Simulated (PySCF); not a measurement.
Gas-phase reaction: WOF4 + 2 F = WF6 + O

Energies from PySCF, thermal terms from the rigid-rotor harmonic-oscillator model, ideal gas at 1 bar. † marks an energy on the PBE0/def2-TZVP geometry and frequencies; other levels use their own. MP2 freezes the core. Open shells (unrestricted): F (multiplicity 2), O (multiplicity 3); the rest are closed-shell singlets. Spin-orbit splitting is ignored; it lowers the true energy and changes the entropy of F, O. W: scalar-relativistic def2 core potential, no spin-orbit coupling. MP2 isn't extrapolated to the basis-set limit.

PBE/def2-SVP gives ΔH°(298 K) = -294 kJ.

Q: What do r2SCAN/def2-TZVP†, MP2/def2-SVP†, MP2/def2-TZVPP† give?

A: r2SCAN/def2-TZVP†: -277 kJ; MP2/def2-SVP†: -214 kJ; MP2/def2-TZVPP†: -222 kJ. For scale, ΔH°(298 K) is -294 kJ at this level, -265 kJ at ωB97M-V/def2-TZVP†, and runs from -349 to -209 kJ over the 17 levels computed († marks an energy on the PBE0/def2-TZVP geometry).
